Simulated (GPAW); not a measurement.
# Work function of 2H-ZrBr2 monolayer at several levels, part 2 of 2

How far do functional and basis move the work function of 2H-ZrBr2 monolayer? Where a layer proves gapped, the work function hangs on where the smearing puts the Fermi level, and the band edges take its place.

GPAW 26.7.0; GPAW, PAW setups; layer in a repeated cell with vacuum, relaxation of atoms and in-plane cell (the session's first sound run).

So far, upper work function (eV): step 3 (plane waves, PBE) 3.30; step 4 (OptPBE vdW: xc = "optPBE-vdW", GPAW, PAW setups, GPAW) 3.57; step 5 (self-consistent run: xc = "vdW-DF2", GPAW, PAW setups, GPAW) 3.74; step 6 (self-consistent run: xc = "LDA") 3.55; step 7 (self-consistent run: xc = "revPBE") 3.20.

## 8. Self-consistent run: xc = "RPBE"

Level of this step: GPAW, PAW setups; slab in vacuum (GPAW).

The same geometry under RPBE, to see how far the functional moves the levels against the vacuum.

Input file run.py:

```python
import json
import numpy as np
from ase import Atoms
from gpaw import GPAW, PW

slab = Atoms(
    ['Br', 'Zr', 'Br'],
    positions=[
        [-0.00000, 2.05412, 8.00000],
        [-0.00000, 0.00000, 9.82764],
        [-0.00000, 2.05412, 11.65527]],
    cell=[[3.55785, 0.0, 0.0], [-1.77892, 3.08118, 0.0], [0.0, 0.0, 19.6553]],
    pbc=[True, True, False])

slab.calc = GPAW(mode=PW(400), xc='RPBE', kpts={'size': (9, 9, 1), 'gamma': True},
                 occupations={'name': 'fermi-dirac', 'width': 0.05}, nbands='160%',
                 convergence={'density': 1e-05}, maxiter=200,
                 poissonsolver={'dipolelayer': 'xy'},
                 symmetry={'tolerance': 1e-3}, txt='slab.txt')
result = {}
energy = slab.get_potential_energy()
fermi = slab.calc.get_fermi_level()
v = slab.calc.get_electrostatic_potential().mean((0, 1)) - fermi
n = slab.calc.get_pseudo_density().mean((0, 1))
L = slab.cell[2, 2]
z = np.arange(len(v)) * L / len(v)
low, high = slab.positions[:, 2].min(), slab.positions[:, 2].max()
below, above = np.interp([low - 5.8, high + 5.8], z, v)
slopes = [np.interp(x, z, np.gradient(v, z)) for x in (low - 5.8, high + 5.8)]
eps = np.array([[slab.calc.get_eigenvalues(k, s) for k in range(len(slab.calc.get_ibz_k_points()))]
                for s in range(slab.calc.get_number_of_spins())]) - fermi
top, bottom = eps[eps < 0].max(), eps[eps > 0].min()
dipole = slab.get_dipole_moment()[2]
print(f'energy {energy:.4f} eV, Fermi level {fermi:.4f} eV, dipole {dipole:.5f} e A')
print(f'potential 5.8 A off the faces, from the Fermi level: lower {below:.4f} eV, upper {above:.4f} eV')
print(f'slope of the potential there: lower {slopes[0]:.5f}, upper {slopes[1]:.5f} eV/A')
print(f'nearest levels on the mesh: {top:.4f} and {bottom:.4f} eV')
print('magnetic moment', round(slab.get_magnetic_moment(), 3))
result.update(energy=energy, fermi=fermi, dipole=dipole, below=below, above=above, slopes=slopes, edges=[top, bottom],
              z=z.tolist(), v=v.tolist(), n=n.tolist(), positions=slab.positions.tolist(),
              forces=slab.get_forces(apply_constraint=False).tolist(), moments=slab.get_magnetic_moments().tolist())
json.dump(result, open('result.json', 'w'))
```

Started as:

```bash
OMP_NUM_THREADS=1 OPENBLAS_NUM_THREADS=1 python run.py
```

The log of the run:

```text
energy -13.5416 eV, Fermi level 0.4770 eV, dipole -0.00033 e A
potential 5.8 A off the faces, from the Fermi level: lower 3.2012 eV, upper 3.2063 eV
slope of the potential there: lower -0.00003, upper 0.00003 eV/A
nearest levels on the mesh: -0.4004 and 0.4630 eV
magnetic moment 0.0
```

Wall time 21 s (1 thread of Arm Neoverse V1, shared host); peak memory 0.19 GiB.

Numbers from this step:

```
levels nearest the Fermi level on the mesh : -0.4004, 0.4630 eV from the Fermi level
upper work function                        : 3.206 eV
lower work function                        : 3.201 eV
upper ionisation energy                    : 3.607 eV
```

The highest filled level lies 0.400 eV under the Fermi level, so the ionisation energy from the upper face is 3.206 + 0.400 = 3.607 eV, against 3.694 eV in the base run.

## 9. Real-space grid: mode = "fd"

A real-space grid is a second complete basis, so it checks the plane-wave result.

run.py, as its differences from that of step 8:

```diff
@@ -3,3 +3,3 @@
 from ase import Atoms
-from gpaw import GPAW, PW
+from gpaw import GPAW
 
@@ -14,3 +14,3 @@
 
-slab.calc = GPAW(mode=PW(400), xc='RPBE', kpts={'size': (9, 9, 1), 'gamma': True},
+slab.calc = GPAW(mode='fd', h=0.18, xc='PBE', kpts={'size': (9, 9, 1), 'gamma': True},
                  occupations={'name': 'fermi-dirac', 'width': 0.05}, nbands='160%',
```

The log of the run:

```text
energy -14.6043 eV, Fermi level -3.2942 eV, dipole -0.00030 e A
potential 5.8 A off the faces, from the Fermi level: lower 3.2917 eV, upper 3.2968 eV
slope of the potential there: lower -0.00001, upper 0.00001 eV/A
nearest levels on the mesh: -0.3974 and 0.4599 eV
magnetic moment 0.0
```

The job ended after 47 s (1 thread; peak memory 0.36 GiB).

This step gave:

* dipole along the normal: -3.03e-4 e·Å
* levels nearest the Fermi level on the mesh: -0.3974, 0.4599 eV from the Fermi level
* upper work function: 3.297 eV
* lower work function: 3.292 eV
* upper ionisation energy: 3.694 eV

The highest filled level lies 0.397 eV under the Fermi level, so the ionisation energy from the upper face is 3.297 + 0.397 = 3.694 eV, against 3.694 eV in the base run.

## 10. Atomic orbitals: mode = "lcao"

Atom-centred orbitals end a few angstrom from the surface, which tests how much the density's tail matters.

run.py, as its differences from that of step 9:

```diff
@@ -14,4 +14,4 @@
 
-slab.calc = GPAW(mode='fd', h=0.18, xc='PBE', kpts={'size': (9, 9, 1), 'gamma': True},
-                 occupations={'name': 'fermi-dirac', 'width': 0.05}, nbands='160%',
+slab.calc = GPAW(mode='lcao', basis='dzp', h=0.18, xc='PBE', kpts={'size': (9, 9, 1), 'gamma': True},
+                 occupations={'name': 'fermi-dirac', 'width': 0.05}, nbands='120%',
                  convergence={'density': 1e-05}, maxiter=200,
```

The log of the run:

```text
energy -13.9476 eV, Fermi level -3.1873 eV, dipole -0.00030 e A
potential 5.8 A off the faces, from the Fermi level: lower 3.1848 eV, upper 3.1899 eV
slope of the potential there: lower 0.00000, upper 0.00000 eV/A
nearest levels on the mesh: -0.3998 and 0.4613 eV
magnetic moment 0.0
```

Elapsed: 42 s, on 1 thread; peak memory 0.25 GiB.

Numbers from this step:

```
levels nearest the Fermi level on the mesh : -0.3998, 0.4613 eV from the Fermi level
upper work function                        : 3.190 eV
lower work function                        : 3.185 eV
upper ionisation energy                    : 3.590 eV
```

The highest filled level lies 0.400 eV under the Fermi level, so the ionisation energy from the upper face is 3.190 + 0.400 = 3.590 eV, against 3.694 eV in the base run.

## 11. All levels side by side

Times are for 1 thread of Arm Neoverse V1, shared host. Results by setting:

| no. | run | upper ionisation energy (eV) | time | memory (GiB) |
| --- | --- | --- | --- | --- |
| 1 | pw | 3.694 | 21 s | 0.19 |
| 2 | optPBE vdW | 3.963 | 30 s | 0.35 |
| 3 | vdW DF2 | 4.133 | 33 s | 0.35 |
| 4 | LDA | 3.930 | 20 s | 0.18 |
| 5 | revPBE | 3.599 | 21 s | 0.19 |
| 6 | RPBE | 3.607 | 21 s | 0.19 |
| 7 | fd | 3.694 | 47 s | 0.36 |
| 8 | lcao | 3.590 | 42 s | 0.25 |

## 12. Side by side

Results and costs are gathered.

This step: comparison of work functions, dipole and cost (GPAW 26.7.0).

Ladder, by row:

| step | code | work function, upper (eV) | work function, lower (eV) | dipole (e Å) | wall time (s) | peak memory (GiB) | threads |
| --- | --- | --- | --- | --- | --- | --- | --- |
| pw | GPAW | 3.297 | 3.292 | -3.30e-4 | 21.07 | 0.19 | 1 |
| optPBE-vdW | GPAW | 3.569 | 3.564 | -3.30e-4 | 29.99 | 0.35 | 1 |
| vdW-DF2 | GPAW | 3.738 | 3.733 | -3.30e-4 | 32.52 | 0.35 | 1 |
| LDA | GPAW | 3.548 | 3.543 | -3.30e-4 | 20.39 | 0.18 | 1 |
| revPBE | GPAW | 3.196 | 3.191 | -3.30e-4 | 21.17 | 0.19 | 1 |
| RPBE | GPAW | 3.206 | 3.201 | -3.30e-4 | 21.05 | 0.19 | 1 |
| fd | GPAW | 3.297 | 3.292 | -3.03e-4 | 47.48 | 0.36 | 1 |
| lcao | GPAW | 3.19 | 3.185 | -3.03e-4 | 42.16 | 0.25 | 1 |

## 13. Outcome

```json
{
 "work function, upper and lower face (Fermi level placed in the gap by the smearing)": "3.297 and 3.292 eV",
 "ionisation energy from the upper face (highest filled level on the mesh)": "3.69 eV",
 "electron affinity from the upper face (lowest empty Kohn-Sham level on the mesh)": "2.84 eV",
 "dipole along the normal": "-3.3e-4 e Å"
}
```

In words: With plane waves and PBE the ionisation energy from the upper face is 3.69 eV and the Kohn-Sham electron affinity 2.84 eV. The levels nearest the Fermi level on the mesh lie 0.856 eV apart, so the slab is gapped there: the smearing puts the Fermi level inside the gap, and from either face the ionisation energy is the work function plus 0.40 eV. Both are Kohn-Sham levels on the mesh, and semilocal gaps are too small, so the affinity tends to come out too large and the ionisation energy too small. Work functions of a gapped slab move with the place of the Fermi level in the gap; over the runs without a planted fault the highest filled level on the mesh lies 3.59 (lcao) to 4.13 eV (vdW-DF2) under the upper vacuum level. The starting lattice was a guess from atomic radii; the relaxation moved it by -6 %. The small printed dipole stands for a step of 5.5 meV from the lower to the upper face, and the probes find 5.1 meV; values this small are near the numerical noise of both. The layer's cell and atoms come from the relaxation; spin-orbit coupling and temperature are left out.

[Logs are printed without paths, hosts, clocks, repeated set-up lines and the standing remarks that a program may print on its own settings, such as how far it seeks lower states.]

[Hosts, paths, dates, database ids (printed as entryN), source tags and the programs' standing remarks are cut or masked in the printed files.]
